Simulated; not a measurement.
DFT, PBE, plane waves, its soft PAW files of 3 December: Al(111) slab of 12 layers, 1x1, N adatom, atoms displaced (Al12N), unrelaxed, 13 atoms. Basis and mesh were picked for this test and aren't claimed converged.

```json
{
  "cell": "2.86, 2.86, 37.32 Å; 90, 90, 60°",
  "distance_to_the_nearest_atom": "2.10 to 2.84 Å",
  "task": "single point",
  "k mesh": "10×10×1",
  "hamiltonian.xc": "pbe",
  "kind_of_files": "paw",
  "scf.occupations.method": "fermi_dirac",
  "scf.occupations.width": "0.1 eV",
  "output.forces": "true",
  "binding of workers (--pin)": "off",
  "k-point pools (--kpoint-pools)": "1",
  "memory maximum (--max-ram)": "8GiB",
  "accuracy": "medium (default)",
  "basis.precision": "auto (default)",
  "basis.xc_grid": "2 (default)",
  "scf.eigensolver.kind": "auto (default)",
  "scf.convergence.dr2_threshold": "1e-07 (default)",
  "scf.lower_state_search": "light (default)",
  "k-points after symmetry": "52",
  "bands_at_the_start": "34",
  "electrons": "41",
  "plane waves at Γ": "5213",
  "cutoff (eV)": "420",
  "FFT grid": "20×20×250",
  "symmetry_operations": "1"
}
```

Settings of this run: scf.mixing.algorithm = broyden, scf.mixing.preconditioner = auto, scf.mixing.beta = 0.1, scf.algorithm = auto; 4 threads.

| iteration | dr2 (eV) | Hψ |
|---|---|---|
| 1 | 1.26e2 | 11188 |
| 2 | 8.48e1 | 2215 |
| 3 | 4.90e1 | 3390 |
| 4 | 1.20e2 | 2246 |
| 5 | 1.63e2 | 1665 |
| 6 | 7.24e1 | 1978 |
| 7 | 2.37e1 | 2045 |
| 8 | 1.77e1 | 1870 |
| 9 | 2.23e1 | 2224 |
| 10 | 4.65e0 | 1962 |
| 11 | 2.57e-1 | 2113 |
| 12 | 2.34e-1 | 1960 |
| 13 | 3.91e-1 | 1733 |
| 14 | 2.82e0 | 1799 |
| 15 | 8.92e-2 | 1929 |
| 16 | 3.56e-1 | 1875 |
| 17 | 1.42e-1 | 1693 |
| 18 | 9.27e-2 | 1676 |
| 19 | 2.05e-3 | 1732 |
| 20 | 3.81e-3 | 2653 |
| 21 | 4.54e-4 | 2169 |
| 22 | 1.30e-4 | 1833 |
| 23 | 1.13e-4 | 2006 |
| 24 | 2.68e-4 | 2972 |
| 25 | 2.37e-5 | 2642 |
| 26 | 3.87e-6 | 2133 |
| 27 | 2.69e-6 | 3036 |
| 28 | 5.16e-7 | 2455 |
| 29 | 3.58e-7 | 2076 |
| 30 | 1.23e-7 | 2455 |
| 31 | 6.25e-8 | 5770 |

It converged after 31 SCF iterations.

### Question
The cycle is slow. Which setting should be changed?

### Answer
One answer among several that fit: scf.mixing.beta = 0.7 (10 SCF iterations) or scf.mixing.beta = not set (11 SCF iterations) or scf.mixing.beta = 1 (11 SCF iterations) or scf.mixing.beta = 0.3 (13 SCF iterations), all else kept. In that run the program took: scf.mixing.preconditioner LDOS, scf.eigensolver.kind band_cg, --slots 4. The first change moves the result by: energy under 0.001 meV/atom, forces (largest component) 0.041 meV/Å. Counts are of single runs.

Keys are those of the program.
